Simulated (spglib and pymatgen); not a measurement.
Space group Pmmn, origin choice 1 (No. 59); a = 3.239 Å, b = 3.997 Å, c = 7.313 Å, α = β = γ = 90.00°

```
atom  site  symmetry       x       y       z
----  ----  --------  ------  ------  ------
Cu      2b       mm2  0.0000  0.5000  0.4646
Te      2a       mm2  0.0000  0.0000  0.2382
```

Problem. Describe the stacking of atomic layers parallel to (100) and the surface mesh of an ideal cut.

Solution. Surface mesh 3.997 Å × 7.313 Å, angle 90.0°, area 29.23 Å². The stacking repeats (up to a lateral shift) every 3.239 Å. Layers (atoms within 0.1 Å grouped), per mesh:

```tsv
layer	height (Å)	atoms	gap to next (Å)
1	0.00	Cu Te	1.62
2	1.62	Cu Te	1.62
```

The structure is the DFT-relaxed one (GGA, GGA+U or r2SCAN) of Materials Project entry mp-20826. Analysis: spglib and pymatgen, 0.01 Å.
